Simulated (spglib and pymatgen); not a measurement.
# Rb6Te2O9 in C2/c

Space group C2/c (No. 15); a = 12.0579 Å, b = 12.6732 Å, c = 11.0270 Å, α = 90.00°, β = 123.14°, γ = 90.00°

| atom | site | symmetry | x | y | z |
|---|---|---|---|---|---|
| Rb | 8f | 1 | 0.3729 | 0.1501 | 0.0248 |
| Rb | 8f | 1 | 0.1320 | 0.1027 | 0.5294 |
| Rb | 8f | 1 | 0.2206 | 0.1381 | 0.2626 |
| Te | 4e | 2 | 0.0000 | 0.1240 | 0.7500 |
| Te | 4e | 2 | 0.0000 | 0.3958 | 0.2500 |
| O | 8f | 1 | 0.1019 | 0.4803 | 0.2145 |
| O | 8f | 1 | 0.1066 | 0.3134 | 0.4081 |
| O | 8f | 1 | 0.3683 | 0.2923 | 0.2441 |
| O | 8f | 1 | 0.4000 | 0.3789 | 0.0416 |
| O | 4e | 2 | 0.0000 | 0.0251 | 0.2500 |

How many optical modes are there at Γ, of which symmetry, and which show in IR and Raman spectra?

Point group 2/m, 34 atoms in the primitive cell, 102 modes. Γ = 24Ag + 27Bg + 24Au + 27Bu. Acoustic: Au + 2Bu. IR active: 23Au + 25Bu. Raman active: 24Ag + 27Bg. Silent: none. (Labels as in phonopy's character tables, standard setting.)

The structure is the DFT-relaxed one (GGA, GGA+U or r2SCAN) of Materials Project entry mp-31039. (spglib and pymatgen; tolerance 0.01 Å.)
